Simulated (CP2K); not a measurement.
# Do energy and pressure agree? Two volumes of KBr (I4mm, 2 atoms in the cell)

```yaml
crystal:
  lattice:
    - [4.64357, 0.00000, 0.00000]
    - [2.32179, 4.02145, 0.00000]
    - [2.32179, 1.34048, 3.79146]
  atoms:
    - { symbol: K, position: [0.00761, 0.00761, 0.99239] }
    - { symbol: Br, position: [0.50000, 0.50000, 0.50000] }
```

Method of the run: CP2K with PBE, GPW, DZVP-MOLOPT-SR-GTH basis, GTH-PBE potentials (GTH_POTENTIALS).

Settings: CUTOFF = 1200 Ry; REL_CUTOFF = 50 Ry; SMEAR/METHOD = FERMI_DIRAC; ELECTRONIC_TEMPERATURE = 116.05 K; KPOINTS/SCHEME = MONKHORST-PACK 3 3 3; XC_FUNCTIONAL = PBE; K/BASIS_SET = DZVP-MOLOPT-SR-GTH-q9; K/POTENTIAL = GTH-PBE-q9; Br/BASIS_SET = DZVP-MOLOPT-SR-GTH-q7; Br/POTENTIAL = GTH-PBE-q7. This cutoff ends a ladder whose last two steps agree within 1 meV/atom.

The second cell is the first with its lattice scaled by 0.98, at the same fractional positions.

The starting cell has typed, rounded lattice constants, without a prior relaxation at this level. Its lattice was rescaled by up to half a per cent. One atom was moved a little off its site on purpose. Values carry the incompleteness of an atom-centred basis.

| cell | volume (Å³/atom) | pressure (GPa) | F less the first cell's (meV/atom) |
|---|---|---|---|
| first | 35.4006 | 1.24 | 0.00 |
| second | 33.3188 | 2.57 | ? |

Estimate the energy of the second cell from the pressures, and the bulk modulus between the two volumes.

With P = −dF/dV, the trapezoid gives ΔF ≈ −(P₁ + P₂)/2 · ΔV = −(1.905 GPa) · (-2.0818 Å³) = 24.75 meV/atom (1 eV/Å³ = 160.22 GPa). The modulus at fixed fractional positions is B = −ΔP/Δln V = 22 GPa, a mean over the interval; zero pressure lies outside it, so this is not the modulus at equilibrium. P(V) is curved, so the trapezoid lies high by about |ΔV|³·B·(1 + B′)/(12·V̄²) = 0.44 meV/atom for an assumed B′ = 4, which leaves 24.31 meV/atom. The runs gave 24.29 meV/atom, a miss of 0.02 meV/atom. Cases were kept where this miss is small, so the page shows the method and is no test of it.

Left out of this page: 15 runs of the series outside the window shown, repeating another row's setting, or not comparable.
